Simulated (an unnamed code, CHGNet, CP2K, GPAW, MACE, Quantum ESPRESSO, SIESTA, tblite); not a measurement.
# BaH9IO5 (P-1) (64 atoms) in SIESTA, part 2 of 2

Wanted: SIESTA inputs and outputs for BaH9IO5 (P-1) (64 atoms), checked against a plane-wave reference.

Program: SIESTA 5.4.2; the method stands at each step. Banners, paths, timers and routine set-up lines are dropped from the logs unmarked, and long logs keep their key lines alone; longer cuts are marked. The potentials were converted by us to PSML.

So far. Step 2 (PBE, DZP, shift 0.01 Ry, mesh 500 Ry): Forces lie 17 % from the reference's. Step 3 (PBE, SZP, shift 0.01 Ry, mesh 500 Ry): Against the first run (17 %), the force difference from the reference is 102 %, with 392 basis functions against 528: the smaller basis costs accuracy.

## Step 4: PBE, SZ, shift 0.01 Ry, mesh 500 Ry

Method: Kohn-Sham DFT, PBE, PseudoDojo 0.4.1 norm-conserving pseudopotentials (converted to PSML), numerical atomic orbitals (SZ), diagonalisation.

Input file input.fdf:

```
SystemLabel cell
NumberOfAtoms 64
NumberOfSpecies 4
%block ChemicalSpeciesLabel
  1 56 Ba
  2 1 H
  3 53 I
  4 8 O
%endblock ChemicalSpeciesLabel
LatticeConstant 1.0 Ang
%block LatticeVectors
  12.56200 0.00000 0.00000
  -0.13646 8.05984 0.00000
  -2.35585 -0.10649 7.76792
%endblock LatticeVectors
PAO.BasisSize SZ
PAO.EnergyShift 0.01 Ry
XC.Functional GGA
XC.Authors PBE
MeshCutoff 500 Ry
%block kgrid_Monkhorst_Pack
  1 0 0 0.0
  0 1 0 0.0
  0 0 1 0.0
%endblock kgrid_Monkhorst_Pack
SolutionMethod diagon
OccupationFunction FD
ElectronicTemperature 580 K
SCF.Mixer.Method Pulay
SCF.Mixer.Weight 0.15
SCF.Mixer.History 8
SCF.Mix Hamiltonian
MaxSCFIterations 300
SCF.DM.Tolerance 1e-04
SCF.H.Tolerance 1.0e-3 eV
WriteForces T
Write.HirshfeldPop T
Write.VoronoiPop T
Write.DM F
Write.H F
XML.Write F
AtomicCoordinatesFormat Fractional
%block AtomicCoordinatesAndAtomicSpecies
[... 64 atom lines left out: the same atoms as in the first run ...]
%endblock AtomicCoordinatesAndAtomicSpecies
```

Launch:

```sh
$ OMP_NUM_THREADS=1 siesta < input.fdf > output.txt
```

The log of the run:

```text
Version         : 5.4.2
reinit: System Name:
reinit: System Label: cell
initatom: Reading input for the pseudopotentials and atomic orbitals ----------
Species number:   1 Atomic number:   56 Label: Ba
Species number:   2 Atomic number:    1 Label: H
Species number:   3 Atomic number:   53 Label: I
Species number:   4 Atomic number:    8 Label: O
Ground state valence configuration (from tables):   6s02  6p00  5d00  4f00
Ground state valence configuration (from tables):   1s01  2p00  3d00  4f00
Ground state valence configuration (from tables):   5s02  5p05  5d00  4f00
Ground state valence configuration (from tables):   2s02  2p04  3d00  4f00
---- Processing specs for species: Ba
GGA--PBE XC_GGA_X_PBE--XC_GGA_C_PBE pb
[... lines left out ...]
stepf: Fermi-Dirac step function
        iscf     Eharris(eV)        E_KS(eV)     FreeEng(eV)     dDmax    Ef(eV) dHmax(eV)
[... lines left out ...]
SCF Convergence by DM+H criterion
[... lines left out ...]
SCF cycle converged after 12 iterations
[... lines left out ...]
   Max   10.878045
[... lines left out ...]
   Max   10.878045    constrained
Stress tensor Voigt[x,y,z,yz,xz,xy] (kbar):      -41.70     -178.40      -49.16       -2.19       -4.26       -5.33
[... lines left out ...]
siesta: FreeEng =    -13979.630725
[... lines left out ...]
siesta:         Exch. =   -3567.289734
siesta:         Corr. =    -275.703978
siesta:   Exch.-corr. =   -3842.993713
siesta:  Ion-electron =  -18543.131483
siesta:       Ion-ion =   -5311.030890
siesta:         Total =  -13979.630725
siesta:         Fermi =      -2.263586
siesta: Stress tensor (static) (eV/Ang**3):
siesta:    -0.026025   -0.003327   -0.002657
siesta:    -0.003327   -0.111350   -0.001369
siesta:    -0.002657   -0.001369   -0.030682
siesta: Cell volume =        786.484112 Ang**3
siesta: Pressure (static):
siesta:                Solid            Molecule  Units
siesta:           0.00061013         -0.00012906  Ry/Bohr**3
siesta:           0.05601913         -0.01184967  eV/Ang**3
siesta:          89.75254359        -18.98526045  kBar
    Orbital volume contribution        =           9.962807 eV
    (Free)E + p_basis*V_orbitals       =      -13969.667918 eV
    (Free)Eharris+ p_basis*V_orbitals  =      -13969.667918 eV
Hirshfeld Atomic Populations:
Atom #   charge [q] valence [e]  Species
     1     0.624058    9.375942  Ba
     2     0.601572    9.398428  Ba
     3     0.112101    0.887899  H
     4     0.111736    0.888264  H
     5     0.123451    0.876549  H
[...]
21    -0.384680    7.384680  I
    22    -0.372177    7.372177  I
    23    -0.229515    6.229515  O
    24    -0.241880    6.241880  O
    25    -0.218730    6.218730  O
[...]
33     0.609977    9.390023  Ba
[...]
53    -0.373294    7.373294  I
[...]
--------------------
 Total    -0.000003
Voronoi Atomic Populations:
Atom #   charge [q] valence [e]  Species
[...]
33     0.273873    9.726127  Ba
    34     0.283976    9.716024  Ba
[...]
51     0.179106    0.820894  H
    52     0.194076    0.805924  H
    53    -0.410105    7.410105  I
    54    -0.421940    7.421940  I
[...]
63    -0.256168    6.256168  O
    64    -0.288841    6.288841  O
--------------------
 Total    -0.000003
```

Compared with the plane-wave run:

```yaml
r_m_s_force_component: 3.644 eV/Å
r_m_s_difference_of_force_components: 2841 meV/Å
longest_difference_of_force_vectors: 6612 meV/Å
force_difference_over_r_m_s_force: 214.1 %
slope_of_forces_against_the_reference_s: 1.979
correlation_of_force_components: 0.7205
spacing_of_highest_filled_and_lowest_empty_level: 3.491 eV
gap_difference: -0.0579 eV
pressure: 8.975 GPa
pressure_difference: 6.391 GPa
```

This is a coarse setting, run to see what it loses.

Against the first run (17 %), the force difference from the reference is 214 %, with 152 basis functions against 528: the smaller basis costs accuracy.

## Step 5: PBE, SZ, shift 0.02 Ry, mesh 500 Ry

Method: Kohn-Sham DFT, PBE, PseudoDojo 0.4.1 norm-conserving pseudopotentials (converted to PSML), numerical atomic orbitals (SZ), diagonalisation.

input.fdf: that of step 4 with these lines changed.

```diff
@@ -16,3 +16,3 @@
 PAO.BasisSize SZ
-PAO.EnergyShift 0.01 Ry
+PAO.EnergyShift 0.02 Ry
 XC.Functional GGA
```

The log of the run:

```text
Version         : 5.4.2
reinit: System Name:
reinit: System Label: cell
initatom: Reading input for the pseudopotentials and atomic orbitals ----------
Species number:   1 Atomic number:   56 Label: Ba
Species number:   2 Atomic number:    1 Label: H
Species number:   3 Atomic number:   53 Label: I
Species number:   4 Atomic number:    8 Label: O
Ground state valence configuration (from tables):   6s02  6p00  5d00  4f00
Ground state valence configuration (from tables):   1s01  2p00  3d00  4f00
Ground state valence configuration (from tables):   5s02  5p05  5d00  4f00
Ground state valence configuration (from tables):   2s02  2p04  3d00  4f00
---- Processing specs for species: Ba
GGA--PBE XC_GGA_X_PBE--XC_GGA_C_PBE pb
[... lines left out ...]
stepf: Fermi-Dirac step function
        iscf     Eharris(eV)        E_KS(eV)     FreeEng(eV)     dDmax    Ef(eV) dHmax(eV)
[... lines left out ...]
SCF Convergence by DM+H criterion
[... lines left out ...]
SCF cycle converged after 12 iterations
[... lines left out ...]
   Max   10.723329
[... lines left out ...]
   Max   10.723329    constrained
Stress tensor Voigt[x,y,z,yz,xz,xy] (kbar):       -6.22     -142.72      -12.69       -1.80       -4.42       -6.75
[... lines left out ...]
siesta: FreeEng =    -13957.695288
[... lines left out ...]
siesta:         Exch. =   -3593.107404
siesta:         Corr. =    -276.247007
siesta:   Exch.-corr. =   -3869.354411
siesta:  Ion-electron =  -18578.005302
siesta:       Ion-ion =   -5418.328915
siesta:         Total =  -13957.695288
siesta:         Fermi =      -1.523121
siesta: Stress tensor (static) (eV/Ang**3):
siesta:    -0.003882   -0.004215   -0.002758
siesta:    -0.004215   -0.089079   -0.001122
siesta:    -0.002758   -0.001122   -0.007921
siesta: Cell volume =        786.484112 Ang**3
siesta: Pressure (static):
siesta:                Solid            Molecule  Units
siesta:           0.00036625         -0.00033130  Ry/Bohr**3
siesta:           0.03362734         -0.03041868  eV/Ang**3
siesta:          53.87694231        -48.73609574  kBar
    Orbital volume contribution        =           7.422301 eV
    (Free)E + p_basis*V_orbitals       =      -13950.272986 eV
    (Free)Eharris+ p_basis*V_orbitals  =      -13950.272987 eV
Hirshfeld Atomic Populations:
Atom #   charge [q] valence [e]  Species
     1     0.660953    9.339047  Ba
     2     0.637517    9.362483  Ba
     3     0.098646    0.901354  H
     4     0.097560    0.902440  H
     5     0.114504    0.885496  H
[...]
21    -0.421547    7.421547  I
    22    -0.407726    7.407726  I
    23    -0.209264    6.209264  O
    24    -0.220745    6.220745  O
    25    -0.200917    6.200917  O
[...]
33     0.645859    9.354141  Ba
[...]
53    -0.410594    7.410594  I
[...]
--------------------
 Total     0.000010
Voronoi Atomic Populations:
Atom #   charge [q] valence [e]  Species
[...]
33     0.293799    9.706201  Ba
    34     0.303687    9.696313  Ba
[...]
51     0.158247    0.841753  H
    52     0.172054    0.827946  H
    53    -0.414103    7.414103  I
    54    -0.427248    7.427248  I
[...]
63    -0.212778    6.212778  O
    64    -0.244900    6.244900  O
--------------------
 Total     0.000010
```

Numbers from this run, and their distance from the reference:

```yaml
r_m_s_force_component: 3.555 eV/Å
r_m_s_difference_of_force_components: 2747 meV/Å
longest_difference_of_force_vectors: 6434 meV/Å
force_difference_over_r_m_s_force: 207 %
slope_of_forces_against_the_reference_s: 1.947
correlation_of_force_components: 0.7266
spacing_of_highest_filled_and_lowest_empty_level: 3.395 eV
gap_difference: -0.1535 eV
pressure: 5.388 GPa
pressure_difference: 2.804 GPa
```

This is a coarse setting, run to see what it loses.

Against the first run (17 %), the force difference from the reference is 207 %.

## Step 6: PBE, TZP, shift 0.01 Ry, mesh 500 Ry

Method: Kohn-Sham DFT, PBE, PseudoDojo 0.4.1 norm-conserving pseudopotentials (converted to PSML), numerical atomic orbitals (TZP), diagonalisation.

input.fdf: that of step 5 with these lines changed.

```diff
@@ -15,4 +15,4 @@
 %endblock LatticeVectors
-PAO.BasisSize SZ
-PAO.EnergyShift 0.02 Ry
+PAO.BasisSize TZP
+PAO.EnergyShift 0.01 Ry
 XC.Functional GGA
```

Launch:

```sh
$ OMP_NUM_THREADS=1 mpirun -np 2 siesta < input.fdf > output.txt
```

The log of the run:

```text
Version         : 5.4.2
reinit: System Name:
reinit: System Label: cell
initatom: Reading input for the pseudopotentials and atomic orbitals ----------
Species number:   1 Atomic number:   56 Label: Ba
Species number:   2 Atomic number:    1 Label: H
Species number:   3 Atomic number:   53 Label: I
Species number:   4 Atomic number:    8 Label: O
[... lines left out ...]
SCF Convergence by DM+H criterion
[... lines left out ...]
SCF cycle converged after 11 iterations
[... lines left out ...]
   Max    5.604376
[... lines left out ...]
   Max    5.604376    constrained
Stress tensor Voigt[x,y,z,yz,xz,xy] (kbar):      -10.56      -37.68      -22.29       -1.64       -5.77       -3.30
[... lines left out ...]
siesta: FreeEng =    -14052.216937
[... lines left out ...]
siesta:         Fermi =      -3.894408
[... lines left out ...]
siesta:          23.50900905          9.46403586  kBar
[... lines left out ...]
     2     0.488200    9.511800  Ba
     3     0.078768    0.921232  H
     4     0.079439    0.920561  H
     5     0.087749    0.912251  H
[...]
21    -0.209229    7.209229  I
    22    -0.203358    7.203358  I
    23    -0.185462    6.185462  O
    24    -0.196797    6.196797  O
    25    -0.170415    6.170415  O
[...]
33     0.496983    9.503017  Ba
[...]
53    -0.203737    7.203737  I
[...]
--------------------
 Total     0.000003
Voronoi Atomic Populations:
Atom #   charge [q] valence [e]  Species
[...]
33     0.284777    9.715223  Ba
    34     0.294900    9.705100  Ba
[...]
51     0.073929    0.926071  H
    52     0.078811    0.921189  H
    53    -0.156561    7.156561  I
    54    -0.163879    7.163879  I
[...]
63    -0.164713    6.164713  O
    64    -0.169425    6.169425  O
--------------------
 Total     0.000003
```

Numbers from this run, and their distance from the reference:

* r.m.s. force component: 1.431 eV/Å
* r.m.s. difference of force components: 227.4 meV/Å
* longest difference of force vectors: 639.4 meV/Å
* force difference over r.m.s. force: 17.13 %
* slope of forces against the reference's: 1.067
* correlation of force components: 0.9893
* gap (highest filled to lowest empty level): 3.652 eV
* gap difference: 0.1035 eV
* pressure: 2.351 GPa
* pressure difference: -0.2328 GPa

Against the first run (17 %), the force difference from the reference is 17 %, with 664 basis functions against 528.

The run ends at a pressure of 2.35 GPa, with forces up to 6.0 eV/Å.

## Step 7: PBE, DZP, shift 0.01 Ry, mesh 150 Ry

Method: Kohn-Sham DFT, PBE, PseudoDojo 0.4.1 norm-conserving pseudopotentials (converted to PSML), numerical atomic orbitals (DZP), diagonalisation.

input.fdf: that of step 6 with these lines changed.

```diff
@@ -15,3 +15,3 @@
 %endblock LatticeVectors
-PAO.BasisSize TZP
+PAO.BasisSize DZP
 PAO.EnergyShift 0.01 Ry
@@ -19,3 +19,3 @@
 XC.Authors PBE
-MeshCutoff 500 Ry
+MeshCutoff 150 Ry
 %block kgrid_Monkhorst_Pack
```

Launch:

```sh
$ OMP_NUM_THREADS=1 siesta < input.fdf > output.txt
```

The log of the run:

```text
Version         : 5.4.2
reinit: System Name:
reinit: System Label: cell
initatom: Reading input for the pseudopotentials and atomic orbitals ----------
Species number:   1 Atomic number:   56 Label: Ba
Species number:   2 Atomic number:    1 Label: H
Species number:   3 Atomic number:   53 Label: I
Species number:   4 Atomic number:    8 Label: O
Ground state valence configuration (from tables):   6s02  6p00  5d00  4f00
Ground state valence configuration (from tables):   1s01  2p00  3d00  4f00
Ground state valence configuration (from tables):   5s02  5p05  5d00  4f00
Ground state valence configuration (from tables):   2s02  2p04  3d00  4f00
---- Processing specs for species: Ba
GGA--PBE XC_GGA_X_PBE--XC_GGA_C_PBE pb
[... lines left out ...]
stepf: Fermi-Dirac step function
        iscf     Eharris(eV)        E_KS(eV)     FreeEng(eV)     dDmax    Ef(eV) dHmax(eV)
[... lines left out ...]
SCF Convergence by DM+H criterion
[... lines left out ...]
SCF cycle converged after 11 iterations
[... lines left out ...]
   Max    5.597330
[... lines left out ...]
   Max    5.597330    constrained
Stress tensor Voigt[x,y,z,yz,xz,xy] (kbar):      -12.49      -38.19      -24.16       -1.59       -5.14       -3.24
[... lines left out ...]
siesta: FreeEng =    -14049.352857
[... lines left out ...]
siesta:         Exch. =   -3525.868989
siesta:         Corr. =    -275.830071
siesta:   Exch.-corr. =   -3801.699059
siesta:  Ion-electron =  -18261.343458
siesta:       Ion-ion =   -5311.026222
siesta:         Total =  -14049.352857
siesta:         Fermi =      -4.156240
siesta: Stress tensor (static) (eV/Ang**3):
siesta:    -0.007797   -0.002025   -0.003209
siesta:    -0.002025   -0.023839   -0.000995
siesta:    -0.003209   -0.000995   -0.015078
siesta: Cell volume =        786.484112 Ang**3
siesta: Pressure (static):
siesta:                Solid            Molecule  Units
siesta:           0.00016959          0.00007186  Ry/Bohr**3
siesta:           0.01557113          0.00659765  eV/Ang**3
siesta:          24.94769373         10.57060123  kBar
    Orbital volume contribution        =          21.698078 eV
    (Free)E + p_basis*V_orbitals       =      -14027.654779 eV
    (Free)Eharris+ p_basis*V_orbitals  =      -14027.654779 eV
Hirshfeld Atomic Populations:
Atom #   charge [q] valence [e]  Species
     1     0.499877    9.500123  Ba
     2     0.473336    9.526664  Ba
     3     0.075478    0.924522  H
     4     0.076314    0.923686  H
     5     0.084686    0.915314  H
[...]
21    -0.200518    7.200518  I
    22    -0.194614    7.194614  I
    23    -0.179021    6.179021  O
    24    -0.190474    6.190474  O
    25    -0.162926    6.162926  O
[...]
33     0.482457    9.517543  Ba
[...]
53    -0.194692    7.194692  I
[...]
--------------------
 Total     0.000011
Voronoi Atomic Populations:
Atom #   charge [q] valence [e]  Species
[...]
33     0.283967    9.716033  Ba
    34     0.293144    9.706856  Ba
[...]
51     0.071573    0.928427  H
    52     0.076477    0.923523  H
    53    -0.148987    7.148987  I
    54    -0.155472    7.155472  I
[...]
63    -0.161194    6.161194  O
    64    -0.167728    6.167728  O
--------------------
 Total     0.000009
```

Compared with the plane-wave run:

```
r.m.s. force component                           : 1.434 eV/Å
r.m.s. difference of force components            : 234.4 meV/Å
longest difference of force vectors              : 719.6 meV/Å
force difference over r.m.s. force               : 17.66 %
slope of forces against the reference's          : 1.069
correlation of force components                  : 0.9886
gap (highest filled to lowest empty level) : 3.708 eV
gap difference                                   : 0.1593 eV
pressure                                         : 2.495 GPa
pressure difference                              : -0.0889 GPa
energy less the same-level run's                 : 2.076 meV/atom
r.m.s. force difference from the same-level run  : 25.26 meV/Å
```

This is a coarse setting, run to see what it loses.

Against the first run (17 %), the force difference from the reference is 18 %: the change moves forces by 25 meV/Å r.m.s., so most of the difference comes from elsewhere.

## Step 8: All runs compared

Differences are against the plane-wave reference, forces as r.m.s. over components; share is that over the reference's r.m.s. force, slope the least-squares factor from reference forces to these. Total energies of different programs have different zeros and aren't compared.

```
                                                 run  Δ force, r.m.s. (meV/Å)  share (%)  slope  Δ pressure (GPa)  Δ gap (eV)
                                           reference                        -          -      -                 -           -
         SIESTA PBE, DZP, shift 0.01 Ry, mesh 500 Ry                      232       17.5  1.071           -0.0822       0.159
SIESTA PBE, SZP, shift 0.01 Ry, mesh 500 Ry (coarse)                     1358        102  1.485              2.46       0.111
 SIESTA PBE, SZ, shift 0.01 Ry, mesh 500 Ry (coarse)                     2841        214  1.979              6.39     -0.0579
 SIESTA PBE, SZ, shift 0.02 Ry, mesh 500 Ry (coarse)                     2747        207  1.947              2.80      -0.153
         SIESTA PBE, TZP, shift 0.01 Ry, mesh 500 Ry                      227       17.1  1.067            -0.233       0.103
SIESTA PBE, DZP, shift 0.01 Ry, mesh 150 Ry (coarse)                      234       17.7  1.069           -0.0889       0.159
```

Rows marked coarse were listed beforehand as settings not expected to be converged; some can still land near the reference.

Within one program, basis, potentials and functional, energies share a zero. Each run against its twin at the usual cutoff or grid and solver:

```
                                        run                             twin  Δ energy (meV/atom)  Δ force, r.m.s. (meV/Å)
SIESTA PBE, DZP, shift 0.01 Ry, mesh 150 Ry  DZP, shift 0.01 Ry, mesh 500 Ry                 2.08                     25.3
```

Further runs of this program without a result: SIESTA PBE, SZ, shift 0.02 Ry, mesh 500 Ry, order-N, radius 5.5 Å, eta -1.52 eV (stopped at the start); SIESTA PBE, SZ, shift 0.02 Ry, mesh 500 Ry, order-N, radius 3.5 Å, eta -1.52 eV (stopped at the start).

## Step 9: Summary of results

| Quantity | Value |
| --- | --- |
| nearest in forces | a tie at 17 % of 2 runs: SIESTA PBE, DZP, shift 0.01 Ry, mesh 500 Ry; SIESTA PBE, TZP, shift 0.01 Ry, mesh 500 Ry |

The PBE runs in local orbitals, coarse settings apart, differ by 17 % in each run; basis, grid and potentials can all enter. Runs with settings chosen to be coarse differ by 18 % (SIESTA PBE, DZP, shift 0.01 Ry, mesh 150 Ry) to 214 % (SIESTA PBE, SZ, shift 0.01 Ry, mesh 500 Ry), their programs' other errors included. Of the electronic-structure runs, SIESTA PBE, DZP, shift 0.01 Ry, mesh 500 Ry is among the nearest, at 17 %. In SIESTA PBE, TZP, shift 0.01 Ry, mesh 500 Ry the difference has nearly one length on every H (0.41 eV/Å) and points along its bond, outwards: this method prefers longer bonds, and stiff bonds to hydrogen turn a small shift into a large force. At the same functional, gaps differ from the reference's 3.55 eV by between -0.15 and +0.16 eV. These are spacings on the run's k-points, which needn't hold the band edges. In pressure, SIESTA PBE, SZ, shift 0.01 Ry, mesh 500 Ry misses by +6.4 GPa, at the same functional. The reference's pressure holds the uncorrected Pulay stress of its 60 Ry basis, so small pressure differences, and their order, may be the reference's own error. The published positions, changed by the recipe (random displacements or longer bonds to H), lie far from the minimum at this level of theory. The reference's pressure of 2.6 GPa belongs to a cell and atoms that aren't relaxed at this level. The electronic-structure runs sample only Γ, in a cell whose shortest periodic width is 8 Å. Spin–orbit coupling is left out, which matters for the levels of the heavy elements.

[Also dropped from logs without a mark: logging warnings of Python, and SIESTA's first energy breakdown and zero terms.]

[Logs are printed without paths, hosts, clocks, repeated set-up lines and the standing remarks that a program may print on its own settings, such as how far it seeks lower states.]

[Hosts, paths, dates, database ids (printed as entryN), source tags and the programs' standing remarks are cut or masked in the printed files.]

[This study's Quantum ESPRESSO runs used version 7.5.]
